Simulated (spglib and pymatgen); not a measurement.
Space group Fddd, origin choice 1 (No. 70); a = 5.4317 Å, b = 13.4058 Å, c = 23.5794 Å, α = β = γ = 90.00°

```
atom  site  symmetry       x       y       z
----  ----  --------  ------  ------  ------
Rb     16g       ..2  0.0000  0.0000  0.3220
V       8b       222  0.5000  0.5000  0.5000
Cu      8a       222  0.0000  0.0000  0.0000
S      32h         1  0.2683  0.0936  0.0527
```

Q: Which reflections appear in the electron diffraction pattern down [010]?

A: one of each Friedel pair, out to 0.51 1/Å (kinematic intensities, thin crystal, no double diffraction; above 0.5 % of the strongest):

| hkl | g (1/Å) | d (Å) | I (%) |
|---|---|---|---|
| 004 | 0.170 | 5.895 | 44 |
| 008 | 0.339 | 2.947 | 54 |
| 202 | 0.378 | 2.647 | 21 |
| 2 0 -2 | 0.378 | 2.647 | 21 |
| 206 | 0.448 | 2.234 | 100 |
| 2 0 -6 | 0.448 | 2.234 | 100 |
| 0 0 12 | 0.509 | 1.965 | 5.8 |

Coordinates from mp-15219 of the Materials Project (computed, not measured). By spglib and pymatgen, symprec 0.01 Å.
